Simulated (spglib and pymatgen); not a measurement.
Space group P-3m1 (No. 164); a = 5.952 Å, b = 5.952 Å, c = 7.365 Å, α = 90.00°, β = 90.00°, γ = 120.00°

```csv
atom,site,symmetry,x,y,z
Ba,2d,3m.,0.6667,0.3333,0.3350
Ba,1a,-3m.,0.0000,0.0000,0.0000
Ta,2d,3m.,0.3333,0.6667,0.1677
Cd,1b,-3m.,0.0000,0.0000,0.5000
O,6i,.m.,0.1769,0.3538,0.3124
O,3e,.2/m.,0.0000,0.5000,0.0000
```

The cell is strained by -3 % along [001]; perpendicular directions and fractional coordinates are kept.

Problem. Which space group has the crystal after this change?

Solution. Trigonal, point group -3m (order 12, from 12), Pearson symbol hP15. (No energy is implied.) Sites in one of the equivalent settings:

Space group P-3m1 (No. 164); a = b = 5.9521 Å, c = 7.1438 Å, α = β = 90.00°, γ = 120.00°

| atom | site | symmetry | x | y | z |
|---|---|---|---|---|---|
| Ba | 2d | 3m. | 0.6667 | 0.3333 | 0.3350 |
| Ba | 1a | -3m. | 0.0000 | 0.0000 | 0.0000 |
| Ta | 2d | 3m. | 0.3333 | 0.6667 | 0.1677 |
| Cd | 1b | -3m. | 0.0000 | 0.0000 | 0.5000 |
| O | 6i | .m. | 0.1769 | 0.3538 | 0.3124 |
| O | 3e | .2/m. | 0.0000 | 0.5000 | 0.0000 |

The structure is the DFT-relaxed one (GGA, GGA+U or r2SCAN) of Materials Project entry mp-554669. Worked out with spglib and pymatgen to 0.01 Å.
